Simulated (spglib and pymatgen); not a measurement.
## DySnAu in P6₃/mmc

Space group P6₃/mmc (No. 194); a = 4.722 Å, b = 4.722 Å, c = 7.411 Å, α = 90.00°, β = 90.00°, γ = 120.00°

```
atom  site  symmetry       x       y       z
----  ----  --------  ------  ------  ------
Dy      2a      -3m.  0.0000  0.0000  0.0000
Sn      2c      -6m2  0.3333  0.6667  0.2500
Au      2d      -6m2  0.6667  0.3333  0.2500
```

In the conventional cell, repeated periodically, the Au atom at (0.6667, 0.3333, 0.2500) of the first cell is replaced by Sc; no atom relaxes.

**Question.** What space group results, and how do the sites split?

**Answer.** Hexagonal, point group -6m2 (order 12, from 24), Pearson symbol hP6. (No energy is implied.) Sites in one of the equivalent settings:

Space group P-6m2 (No. 187); a = 4.7216 Å, b = 4.7216 Å, c = 7.4109 Å, α = 90.00°, β = 90.00°, γ = 120.00°

| atom | site | symmetry | x | y | z |
|---|---|---|---|---|---|
| Dy | 2g | 3m. | 0.0000 | 0.0000 | 0.2500 |
| Sn | 1f | -6m2 | 0.6667 | 0.3333 | 0.5000 |
| Sn | 1c | -6m2 | 0.3333 | 0.6667 | 0.0000 |
| Sc | 1e | -6m2 | 0.6667 | 0.3333 | 0.0000 |
| Au | 1d | -6m2 | 0.3333 | 0.6667 | 0.5000 |

Coordinates from mp-1072501 of the Materials Project (computed, not measured). Analysis: spglib and pymatgen, 0.01 Å.
